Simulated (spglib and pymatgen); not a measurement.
Space group I4/mmm (No. 139); a = b = 4.218 Å, c = 7.337 Å, α = β = γ = 90.00°

```csv
atom,site,symmetry,x,y,z
Li,4d,-4m2,0.0000,0.5000,0.2500
Li,2b,4/mmm,0.0000,0.0000,0.5000
Ag,2a,4/mmm,0.0000,0.0000,0.0000
```

Problem. Which reflections appear in the electron diffraction pattern down [101]?

Solution. one of each Friedel pair, out to 0.99 1/Å (kinematic intensities, thin crystal, no double diffraction; above 0.5 % of the strongest):

| hkl | g (1/Å) | d (Å) | I (%) |
|---|---|---|---|
| 1 0 -1 | 0.273 | 3.657 | 64 |
| 020 | 0.474 | 2.109 | 100 |
| 2 0 -2 | 0.547 | 1.828 | 34 |
| 1 2 -1 | 0.547 | 1.827 | 34 |
| 1 -2 -1 | 0.547 | 1.827 | 34 |
| 2 2 -2 | 0.724 | 1.382 | 21 |
| 2 -2 -2 | 0.724 | 1.382 | 21 |
| 3 0 -3 | 0.820 | 1.219 | 16 |
| 3 2 -3 | 0.948 | 1.055 | 11 |
| 3 -2 -3 | 0.948 | 1.055 | 11 |
| 040 | 0.948 | 1.055 | 21 |
| 1 4 -1 | 0.987 | 1.013 | 10 |
| 1 -4 -1 | 0.987 | 1.013 | 10 |

Coordinates from mp-976408 of the Materials Project (computed, not measured). Worked out with spglib and pymatgen to 0.01 Å.
